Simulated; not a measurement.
DFT, PBE, plane waves, the program's default PAW files, spin-polarised: Eu(CdP)2, long cell, atoms displaced (from the phase in space group 164, mp-22609) (P8Cd8Eu4), 20 atoms, spin-polarised from a ferromagnetic start (7 μB on Eu). Basis and mesh were picked for this test and aren't claimed converged.

```
Property                                                            Result
---------------------------------------  ---------------------------------
cell                                     4.34, 4.34, 28.53 Å; 90, 90, 120°
distance to the nearest atom                                2.56 to 3.00 Å
task                                                          single point
k mesh                                                               4×4×1
hamiltonian.xc                                                         pbe
kind of files                                                          paw
scf.occupations.method                                         fermi_dirac
scf.occupations.width                                              0.05 eV
output.forces                                                         true
magnetization.spin_polarized                                          true
binding of workers (--pin)                                             off
k-point pools (--kpoint-pools)                                           1
memory maximum (--max-ram)                                            8GiB
accuracy                                                  medium (default)
basis.precision                                             auto (default)
basis.xc_grid                                                  2 (default)
scf.eigensolver.kind                                        auto (default)
scf.convergence.dr2_threshold                              1e-07 (default)
scf.lower_state_search                                     light (default)
k-points after symmetry (for each spin)                                 10
bands at the start                                                     178
electrons                                                              268
plane waves at Γ                                                      9161
cutoff (eV)                                                            420
FFT grid                                                         30×30×192
symmetry operations                                                      1
```

One run each.

All on 4 threads. Base settings, kept where nothing else is said: scf.mixing.algorithm = auto (default), scf.mixing.preconditioner = auto (default) (scf.mixing.beta not set). The settings tried:
- scf.mixing.algorithm = broyden, scf.mixing.preconditioner = none
- scf.mixing.algorithm = anderson
- scf.mixing.preconditioner = resta
- the base settings
- scf.mixing.preconditioner = none
- scf.mixing.algorithm = msr1
- scf.mixing.preconditioner = ldos
- scf.mixing.preconditioner = local_kerker
- scf.mixing.algorithm = broyden, scf.mixing.preconditioner = kerker
- scf.mixing.algorithm = broyden, scf.mixing.beta = 0.1
- scf.mixing.preconditioner = kerker_dos
- scf.mixing.algorithm = broyden
- scf.mixing.preconditioner = kerker

Q: Predict which of these converge in the fewest SCF iterations (all cycles of the run, searches included).

A: Fewest SCF iterations (all cycles of the run, searches included), with those close behind: scf.mixing.preconditioner = ldos (14); scf.mixing.preconditioner = kerker_dos (17). Most among those that reach the base run's result: scf.mixing.algorithm = broyden, scf.mixing.beta = 0.1 (44); scf.mixing.preconditioner = resta (39); scf.mixing.preconditioner = none (39). All converged.

```tsv
setting	SCF iterations (all cycles of the run, searches included)	applications of H to a band	end
scf.mixing.preconditioner = ldos	14	107419	converged
scf.mixing.preconditioner = kerker_dos	17	117897	converged
the base settings	21	128827	converged
scf.mixing.algorithm = msr1	21	128827	converged
scf.mixing.preconditioner = kerker	21	128827	converged
scf.mixing.preconditioner = local_kerker	24	130157	converged
scf.mixing.algorithm = broyden	27	161960	converged
scf.mixing.algorithm = broyden, scf.mixing.preconditioner = kerker	27	161960	converged
scf.mixing.algorithm = anderson	28	160754	converged
scf.mixing.algorithm = broyden, scf.mixing.preconditioner = none	35	207936	converged
scf.mixing.preconditioner = none	39	205258	converged
scf.mixing.preconditioner = resta	39	205258	converged
scf.mixing.algorithm = broyden, scf.mixing.beta = 0.1	44	233011	converged
```

13 planned settings were not run, for want of time.

Keys are those of the program.
